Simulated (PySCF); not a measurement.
PySCF job for C2H8GeMg, SMILES C[CH2][Mg][GeH3], B3LYP-D3(BJ)/def2-SVP. The structure is a stationary point at B3LYP-D3(BJ)/def2-SVP. The structure was generated by enumeration; whether it is a known compound was not checked. One conformer was computed; it need not be the lowest.

```python
import numpy as np
from pyscf import gto, scf, dft, df
from pyscf.hessian import thermo

mol = gto.M(
    atom='''
    Mg    0.50360160   -0.56708222   -0.25204634
    C     1.68874372   -1.89185860   -1.39399500
    C     1.58651061   -1.74715499   -2.92262635
    H     1.42614306   -2.92602694   -1.09924735
    H     2.74220811   -1.76747843   -1.07763826
    H     1.88591753   -0.74152639   -3.26633695
    H     0.55766122   -1.91099987   -3.28825375
    H     2.22897752   -2.46669589   -3.46383891
    Ge   -0.95616438    1.06447864    1.14557381
    H    -1.00092760    0.73343616    2.66405163
    H    -0.48850211    2.54598715    1.08401242
    H    -2.44896244    1.10905614    0.71317354
    ''',
    basis='def2-SVP',
    charge=0,
    spin=0,
    max_memory=1600,
    verbose=3,
)
mf = dft.RKS(mol, xc='b3lyp').density_fit(auxbasis='def2-universal-jkfit')
mf.disp = 'd3bj'
mf.grids.level = 3
mf.conv_tol = 1e-11
mf.max_cycle = 100
mf.kernel()

# [left out here: the lines that compute and print the analytic Hessian (its translational invariance restored by hand, since the grid's response is missing), thermochemistry and intensities]
```

It prints:

```
[...]
       0  Mg                -0.00  0.00 -0.00   -0.01 -0.01 -0.00    0.00 -0.00  0.00
       1   C                 0.00 -0.00 -0.00    0.02  0.02  0.00    0.00 -0.01 -0.00
       2   C                 0.00 -0.00  0.00   -0.05 -0.04 -0.00    0.04 -0.05 -0.06
       3   H                -0.01  0.01  0.02   -0.09  0.16  0.42   -0.18  0.16  0.40
       4   H                -0.01  0.01  0.02    0.15 -0.11 -0.42   -0.14  0.20  0.40
       5   H                -0.01  0.01  0.01    0.14  0.05  0.42   -0.14  0.10  0.20
       6   H                -0.00  0.01  0.01    0.07  0.14 -0.42   -0.08  0.14  0.20
       7   H                -0.01  0.01 -0.03    0.20  0.17  0.00   -0.12  0.15 -0.53
       8  Ge                -0.00  0.00 -0.01   -0.00 -0.00 -0.00   -0.00  0.00  0.00
       9   H                -0.13  0.35  0.08    0.12  0.07  0.02    0.01 -0.02 -0.00
      10   H                 0.49 -0.14  0.45   -0.03  0.01  0.09   -0.02  0.01 -0.02
      11   H                -0.07 -0.57  0.20    0.03  0.02 -0.10    0.00  0.03 -0.01
Mode                                15                  16                  17
Irrep
Freq [cm^-1]                     1005.3981           1170.3333           1240.7676
Reduced mass [au]                   4.0715              1.4565              1.2923
Force const [Dyne/A]                2.4248              1.1754              1.1722
Char temp [K]                    1446.5440           1683.8491           1785.1884
Normal mode                   x     y     z       x     y     z       x     y     z
       0  Mg                 0.00 -0.00 -0.01   -0.00  0.00  0.00    0.00  0.00  0.00
       1   C                 0.01 -0.02  0.20    0.08 -0.08 -0.08    0.07  0.06  0.00
       2   C                -0.03  0.04 -0.16   -0.06  0.07  0.01   -0.08 -0.07 -0.00
       3   H                 0.07 -0.06  0.10   -0.27  0.13  0.33   -0.01 -0.07 -0.50
       4   H                 0.05 -0.08  0.10   -0.11  0.28  0.34   -0.08 -0.01  0.50
       5   H                 0.03 -0.01 -0.26    0.13 -0.06 -0.19    0.11 -0.03  0.29
       6   H                 0.01 -0.02 -0.26    0.05 -0.14 -0.19   -0.01  0.12 -0.29
       7   H                 0.02 -0.02 -0.01    0.07 -0.08  0.36    0.15  0.13  0.00
       8  Ge                -0.00  0.00  0.00    0.00 -0.00 -0.00   -0.00 -0.00 -0.00
       9   H                -0.00  0.01  0.00    0.01 -0.01  0.00   -0.00 -0.00 -0.00
      10   H                 0.01 -0.00  0.00    0.01 -0.00 -0.01    0.00 -0.00 -0.00
      11   H                 0.00 -0.01 -0.00    0.00 -0.01 -0.01   -0.00  0.00  0.00
Mode                                18                  19                  20
Irrep
Freq [cm^-1]                     1394.1235           1430.1147           1469.9686
Reduced mass [au]                   1.1940              1.0971              1.0446
Force const [Dyne/A]                1.3672              1.3220              1.3298
Char temp [K]                    2005.8334           2057.6167           2114.9575
Normal mode                   x     y     z       x     y     z       x     y     z
       0  Mg                 0.00 -0.00  0.00   -0.00  0.00  0.00    0.00 -0.00  0.00
       1   C                 0.01 -0.01  0.01   -0.03  0.03 -0.07   -0.01  0.01  0.00
       2   C                 0.01 -0.02  0.12   -0.01  0.01  0.03   -0.03  0.04  0.01
       3   H                -0.13  0.01 -0.08    0.55 -0.02  0.35    0.03 -0.00 -0.01
       4   H                 0.01  0.13 -0.08   -0.06 -0.55  0.34    0.00 -0.03 -0.02
       5   H                -0.14 -0.15 -0.48   -0.04 -0.04 -0.14    0.60 -0.14  0.09
       6   H                 0.18  0.12 -0.47    0.04  0.03 -0.14    0.06 -0.62  0.08
       7   H                -0.16  0.19 -0.42   -0.03  0.03 -0.02   -0.15  0.17 -0.36
       8  Ge                -0.00  0.00 -0.00    0.00 -0.00  0.00   -0.00  0.00 -0.00
       9   H                -0.00  0.00 -0.00   -0.00  0.00 -0.00   -0.00  0.00 -0.00
      10   H                -0.00 -0.00  0.00   -0.00 -0.00  0.00   -0.00 -0.00  0.00
      11   H                 0.00  0.00  0.00    0.00  0.00  0.00    0.00  0.00  0.00
Mode                                21                  22                  23
Irrep
Freq [cm^-1]                     1483.9149           2055.9697           2062.1286
Reduced mass [au]                   1.0380              1.0136              1.0235
Force const [Dyne/A]                1.3466              2.5243              2.5643
Char temp [K]                    2135.0232           2958.0826           2966.9439
Normal mode                   x     y     z       x     y     z       x     y     z
       0  Mg                 0.00  0.00  0.00   -0.00  0.00  0.00   -0.00  0.00 -0.00
       1   C                 0.01  0.01  0.00   -0.00  0.00  0.00    0.00 -0.00  0.00
       2   C                 0.04  0.03  0.00    0.00 -0.00  0.00   -0.00  0.00 -0.00
       3   H                -0.01  0.00 -0.05    0.00 -0.00 -0.00    0.00  0.00  0.00
       4   H                 0.00 -0.01  0.05   -0.00 -0.00 -0.00    0.00 -0.00 -0.00
       5   H                -0.26  0.22  0.36   -0.00 -0.00 -0.00   -0.00  0.00 -0.00
       6   H                 0.19 -0.28 -0.36    0.00  0.00 -0.00   -0.00  0.00  0.00
       7   H                -0.51 -0.45 -0.01   -0.00  0.00 -0.00    0.00 -0.00  0.00
       8  Ge                -0.00 -0.00 -0.00    0.00 -0.01 -0.00   -0.01  0.00 -0.01
       9   H                -0.00 -0.00 -0.00    0.00 -0.14  0.55   -0.03 -0.14  0.61
      10   H                 0.00  0.00 -0.00    0.19  0.54 -0.04    0.03  0.13 -0.02
      11   H                 0.00 -0.00  0.00   -0.55 -0.00 -0.18    0.72 -0.02  0.20
Mode                                24                  25                  26
Irrep
Freq [cm^-1]                     2062.1680           2989.6936           2996.2478
Reduced mass [au]                   1.0235              1.0449              1.0530
Force const [Dyne/A]                2.5644              5.5025              5.5695
Char temp [K]                    2967.0006           4301.5034           4310.9335
Normal mode                   x     y     z       x     y     z       x     y     z
       0  Mg                -0.00 -0.00  0.00    0.00 -0.00  0.00    0.00 -0.00  0.00
       1   C                 0.00  0.00 -0.00    0.02 -0.02  0.02    0.03 -0.04  0.03
       2   C                 0.00 -0.00  0.00   -0.01  0.01  0.04    0.00  0.00 -0.03
       3   H                -0.00  0.00  0.00    0.10  0.34 -0.09    0.15  0.53 -0.15
       4   H                 0.00 -0.00 -0.00   -0.35 -0.06 -0.10   -0.54 -0.08 -0.16
       5   H                 0.00 -0.00 -0.00    0.10  0.34 -0.10   -0.08 -0.28  0.09
       6   H                -0.00  0.00  0.00   -0.34 -0.05 -0.11    0.28  0.05  0.09
       7   H                 0.00  0.00 -0.00    0.38 -0.43 -0.30   -0.19  0.22  0.15
       8  Ge                -0.01 -0.01  0.01    0.00 -0.00  0.00   -0.00  0.00  0.00
       9   H                 0.00  0.09 -0.50   -0.00  0.00  0.00    0.00 -0.00 -0.00
      10   H                 0.24  0.76 -0.02   -0.00  0.00 -0.00    0.00 -0.00 -0.00
      11   H                 0.27 -0.03  0.09   -0.00  0.00 -0.00    0.00 -0.00 -0.00
Mode                                27                  28                  29
Irrep
Freq [cm^-1]                     3032.7045           3052.9781           3074.2311
Reduced mass [au]                   1.0999              1.0997              1.1025
Force const [Dyne/A]                5.9600              6.0390              6.1391
Char temp [K]                    4363.3866           4392.5557           4423.1341
Normal mode                   x     y     z       x     y     z       x     y     z
       0  Mg                 0.00  0.00  0.00    0.00 -0.00 -0.00   -0.00 -0.00 -0.00
       1   C                 0.06  0.06  0.00   -0.00  0.01 -0.00   -0.02 -0.01 -0.00
       2   C                -0.02 -0.01 -0.00   -0.06  0.07 -0.00   -0.06 -0.06 -0.00
       3   H                -0.15 -0.61  0.17   -0.02 -0.08  0.02    0.04  0.15 -0.04
       4   H                -0.62 -0.07 -0.18    0.08  0.01  0.02    0.15  0.02  0.05
       5   H                 0.04  0.15 -0.05   -0.15 -0.45  0.15    0.17  0.60 -0.19
       6   H                 0.15  0.02  0.05    0.46  0.09  0.16    0.61  0.09  0.21
       7   H                -0.00 -0.00  0.00    0.37 -0.41 -0.30   -0.02 -0.01 -0.00
       8  Ge                 0.00  0.00  0.00    0.00 -0.00 -0.00   -0.00 -0.00 -0.00
       9   H                -0.00 -0.00 -0.00   -0.00  0.00  0.00    0.00  0.00  0.00
      10   H                -0.00  0.00  0.00    0.00 -0.00  0.00    0.00  0.00 -0.00
      11   H                 0.00 -0.00 -0.00    0.00 -0.00  0.00    0.00  0.00  0.00
temperature 298.1500 [K]
pressure 101325.00 [Pa]
Rotational constants [GHz] 17.90497 0.83728 0.81582
Symmetry number 1
Zero-point energy (ZPE) 0.08546 [Eh]   224374.266 [J/mol]
                           tot       elec      trans        rot        vib
Entropy [J/mol/K]       363.389      0.000    169.358    115.753     78.278
Cv [J/mol/K]            103.066      0.000     12.472     12.472     78.123
Cp [J/mol/K]            111.380      0.000     20.786     12.472     78.123
Internal energy [J/mol]                      3718.434   3718.434 236726.020
Internal energy [Eh]   -2357.69472  -2357.78772
Enthalpy [J/mol]                             6197.391   3718.434 236726.020
Enthalpy [Eh]          -2357.69378
Gibbs free energy [J/mol]                  -44296.675 -30793.270 213387.476
Gibbs free energy [Eh] -2357.73504
static polarisability / bohr^3: [[ 85.878 -15.223 -15.564]
 [-15.218  89.19   17.266]
 [-15.58   17.282  93.896]]
largest difference of analytic and finite-field dipole derivatives / e: 0.002578866624155407
mode   freq/cm-1   IR/(km/mol)   Raman/(A^4/amu)   depolarisation
   1      -20.27         0.041             0.027            0.750
   2       61.56         6.051             0.591            0.619
   3       86.26        12.071             0.072            0.750
   4      181.57        13.913            15.990            0.198
   5      218.53         6.960             1.456            0.750
   6      253.22        13.291            31.929            0.194
   7      334.40         0.645             1.065            0.750
   8      342.16         0.711             0.636            0.542
   9      530.88        45.954            12.529            0.227
  10      542.75        35.778             5.919            0.750
  11      799.10       297.725             8.703            0.383
  12      894.70        31.642            18.387            0.750
  13      895.09        35.549            20.801            0.749
  14      908.50        10.012             4.508            0.750
  15      942.98         8.241            15.868            0.296
  16     1005.40        12.589            20.471            0.640
  17     1170.33        19.887           121.993            0.218
  18     1240.77         3.450             1.085            0.750
  19     1394.12        13.765             9.264            0.687
  20     1430.11         0.136            16.353            0.697
  21     1469.97         1.079            15.367            0.736
  22     1483.91         4.930            23.201            0.750
  23     2055.97       148.753           345.843            0.004
  24     2062.13       154.875           199.395            0.750
  25     2062.17       155.174           199.296            0.750
  26     2989.69        61.157           144.622            0.396
  27     2996.25        44.484           221.279            0.032
  28     3032.70        11.590           149.237            0.750
  29     3052.98        37.536           158.333            0.651
  30     3074.23        44.986            39.561            0.750
max |gradient| / (hartree/bohr): 5.878114862919916e-05
APT charges: [ 0.7817 -0.2147  0.1061 -0.073  -0.073  -0.0357 -0.0356 -0.0853  0.4415
 -0.2707 -0.2707 -0.2706]
```

The calculation finished and met its thresholds. The end point has an imaginary mode, so it is no minimum.
